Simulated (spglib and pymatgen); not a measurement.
```cif
data_Ge16Ni8Tm8
_chemical_formula_sum 'Tm8 Ni8 Ge16'
_space_group_name_H-M_alt 'Immm'
_space_group_IT_number 71
_space_group_name_Hall '-I 2 2'
_cell_length_a 4.11097
_cell_length_b 8.40067
_cell_length_c 15.74590
_cell_angle_alpha 90.000
_cell_angle_beta 90.000
_cell_angle_gamma 90.000
loop_
_atom_site_label
_atom_site_type_symbol
_atom_site_symmetry_multiplicity
_atom_site_Wyckoff_symbol
_atom_site_fract_x
_atom_site_fract_y
_atom_site_fract_z
_atom_site_occupancy
Tm1 Tm 4 i 0.00000 0.00000 0.20384 1
Tm2 Tm 4 g 0.00000 0.23896 0.00000 1
Ni1 Ni 8 l 0.00000 0.24994 0.35208 1
Ge1 Ge 4 j 0.50000 0.00000 0.07716 1
Ge2 Ge 8 l 0.00000 0.34161 0.19676 1
Ge3 Ge 4 i 0.00000 0.00000 0.42111 1
```

Task: Describe the stacking of atomic layers parallel to (100) and the surface mesh of an ideal cut.

Result: Surface mesh 8.401 Å × 15.746 Å, angle 90.0°, area 132.28 Å². The stacking repeats (up to a lateral shift) every 2.055 Å. Layers (atoms within 0.1 Å grouped), per mesh:

| layer | height (Å) | atoms | gap to next (Å) |
|---|---|---|---|
| 1 | 0.00 | Ge8 Ni4 Tm4 | 2.06 |

Structure: Materials Project mp-1207716, relaxed with DFT. (spglib and pymatgen; tolerance 0.01 Å.)
